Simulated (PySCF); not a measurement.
Gas-phase reaction: N₂ + 2 Si₂H₆ ⇌ SiH₂(NH₂)₂ + 3 SiH₂

Computed with PySCF and rigid-rotor harmonic-oscillator thermochemistry at 1 bar. † marks an energy on the PBE0/def2-TZVP geometry and frequencies; other levels use their own. 6-31G* has spherical d functions here. All species are closed-shell singlets. B3LYP is the form with VWN-RPA correlation. No R ln 2 is added for the mirror-image form of SiH₂(NH₂)₂. SiH₂(NH₂)₂: computed as isolated molecules; such fragments, hydroxides, amides, oligomers or adducts are transient or little studied in the gas. The harmonic model lacks anharmonicity and excited electronic states, which grow with temperature; levels with a mode under 35 cm⁻¹ are left out. Internal rotation in Si₂H₆, SiH₂(NH₂)₂ is treated as a harmonic vibration of one conformer, which makes the entropy rough.

ΔH° and ΔS° at 298 K: B3LYP/def2-TZVP† 496 kJ, 173 J/K; HF/6-31G* 542 kJ, 176 J/K; HF/def2-TZVP† 521 kJ, 173 J/K; PBE/def2-SVP 555 kJ, 170 J/K; PBE/def2-TZVP† 529 kJ, 173 J/K; LDA/def2-TZVP† 515 kJ, 173 J/K.

Problem. With the heat capacities included, give log10 K (1 bar) at 500, 600, 1600, 2000, 2500 K from B3LYP/def2-TZVP†, HF/6-31G*, HF/def2-TZVP†, PBE/def2-SVP, PBE/def2-TZVP†, LDA/def2-TZVP†.

Solution. 
```json
[
 {"T (K)": "500", "B3LYP/def2-TZVP†": "-42.9", "HF/6-31G*": "-47.4", "HF/def2-TZVP†": "-45.4", "PBE/def2-SVP": "-49.2", "PBE/def2-TZVP†": "-46.2", "LDA/def2-TZVP†": "-44.8"},
 {"T (K)": "600", "B3LYP/def2-TZVP†": "-34.2", "HF/6-31G*": "-38.0", "HF/def2-TZVP†": "-36.4", "PBE/def2-SVP": "-39.5", "PBE/def2-TZVP†": "-37.0", "LDA/def2-TZVP†": "-35.9"},
 {"T (K)": "1600", "B3LYP/def2-TZVP†": "-7.8", "HF/6-31G*": "-8.9", "HF/def2-TZVP†": "-8.5", "PBE/def2-SVP": "-9.9", "PBE/def2-TZVP†": "-8.8", "LDA/def2-TZVP†": "-8.4"},
 {"T (K)": "2000", "B3LYP/def2-TZVP†": "-4.7", "HF/6-31G*": "-5.6", "HF/def2-TZVP†": "-5.3", "PBE/def2-SVP": "-6.4", "PBE/def2-TZVP†": "-5.5", "LDA/def2-TZVP†": "-5.2"},
 {"T (K)": "2500", "B3LYP/def2-TZVP†": "-2.3", "HF/6-31G*": "-3.0", "HF/def2-TZVP†": "-2.8", "PBE/def2-SVP": "-3.8", "PBE/def2-TZVP†": "-3.0", "LDA/def2-TZVP†": "-2.7"}
]
```
